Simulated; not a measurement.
# Migration barriers: Al vacancy in ScAl (Pm-3m), neutral cell

Defect: Al vacancy in ScAl (Pm-3m), neutral cell. Method: PBE, PAW (plane waves to 420 eV).

36-site cell at the relaxed PBE lattice, a 2×2×3 k-point mesh shifted by half a step, smearing 0.10 eV, spin-restricted, no finite-size correction. No zero-point or tunnelling terms. Forms of the defect that were not tried may lie lower.

Barriers: single points on a 3×3×4 k-point mesh shifted by half a step at the bands' geometries.

```tsv
Route	Start site over the lowest site run (eV)	Hop (Å)	Forward barrier (eV)	Backward barrier (eV)	Neighbours at the start	Neighbours at the saddle	Saddle order	Forward, on the band's own sampling (eV)
one Al atom jumps into the vacancy from a nearby Al site	0.00	3.43	2.46	2.46	Al at 3.33, Al at 3.36, 3 Al at 3.38; 4 Sc at 2.90, 4 Sc at 2.93 Å	2 Sc at 2.66, 2 Sc at 2.67 Å	not checked, on a symmetry element	2.50
```

Paths come from CI-NEB runs.  A band can be held on a symmetry element, so unchecked saddle points there may be too high. A further band (one Sc neighbour of the other sublattice jumps into the vacancy and becomes an antisite, 2.39 Å) gave 0.91 eV forward on its own sampling, 0.91 eV above the lowest site run, but much of the cell moves along it, so it is not taken as a result.
